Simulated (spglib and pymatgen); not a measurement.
## TlV3(CrS4)2 in C2/m

Space group C2/m (No. 12); a = 17.3132 Å, b = 3.3537 Å, c = 8.7843 Å, α = γ = 90.00°, β = 102.93°

```csv
atom,site,symmetry,x,y,z
V,4i,m,0.1463,0.0000,0.4868
V,2d,2/m,0.0000,0.5000,0.5000
Cr,4i,m,0.2955,0.5000,0.1690
Tl,2a,2/m,0.0000,0.0000,0.0000
S,4i,m,0.0716,0.0000,0.6705
S,4i,m,0.3301,0.0000,0.0083
S,4i,m,0.2620,0.0000,0.3514
S,4i,m,0.0859,0.5000,0.3184
```

Expand the sites to the full conventional cell.

28 atoms, in fractional coordinates:

```
atom       x       y       z
----  ------  ------  ------
V     0.1463  0.0000  0.4868
V     0.3537  0.5000  0.5132
V     0.6463  0.5000  0.4868
V     0.8537  0.0000  0.5132
V     0.0000  0.5000  0.5000
V     0.5000  0.0000  0.5000
Cr    0.2045  0.0000  0.8310
Cr    0.2955  0.5000  0.1690
Cr    0.7045  0.5000  0.8310
Cr    0.7955  0.0000  0.1690
Tl    0.0000  0.0000  0.0000
Tl    0.5000  0.5000  0.0000
S     0.0716  0.0000  0.6705
S     0.4284  0.5000  0.3295
S     0.5716  0.5000  0.6705
S     0.9284  0.0000  0.3295
S     0.1699  0.5000  0.9917
S     0.3301  0.0000  0.0083
S     0.6699  0.0000  0.9917
S     0.8301  0.5000  0.0083
S     0.2380  0.5000  0.6486
S     0.2620  0.0000  0.3514
S     0.7380  0.0000  0.6486
S     0.7620  0.5000  0.3514
S     0.0859  0.5000  0.3184
S     0.4141  0.0000  0.6816
S     0.5859  0.0000  0.3184
S     0.9141  0.5000  0.6816
```

Structure: Materials Project mp-554140, relaxed with DFT. By spglib and pymatgen, symprec 0.01 Å.
